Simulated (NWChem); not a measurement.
CH$_{3}$BF$_{2}$O; SMILES B(F)(OC)F

```xyz
8

B     -0.0223     0.5313     0.0000
F     -0.7026     1.6619     0.0000
F      1.3033     0.6003     0.0000
O     -0.6823    -0.6313     0.0000
C     -0.0353    -1.8818     0.0000
H     -0.3423    -2.4480     0.8920
H     -0.3423    -2.4480    -0.8920
H      1.0603    -1.7784     0.0000
```
Atoms are numbered in this order, from 1.

Results from NWChem. All runs use the structure optimised with PBE0/def2-SVP.

Question: Taking Hartree-Fock/def2-TZVPP as the yardstick, which of these has the fewest basis functions while keeping “dipole (D)” within 0.05 D of it: Hartree-Fock/aug-pcseg-1; Hartree-Fock/pcseg-2; Hartree-Fock/3-21G; Hartree-Fock/pcseg-1?

Answer: Hartree-Fock/aug-pcseg-1.
| level | basis functions | dipole (D) |
|---|---|---|
| Hartree-Fock/3-21G | 51 | 2.87 |
| Hartree-Fock/pcseg-1 | 85 | 2.68 |
| Hartree-Fock/aug-pcseg-1 | 142 | 2.41 |
| Hartree-Fock/pcseg-2 | 192 | 2.45 |
| Hartree-Fock/def2-TZVPP | 197 | 2.42 |

The yardstick is one finite set, not the basis-set limit.
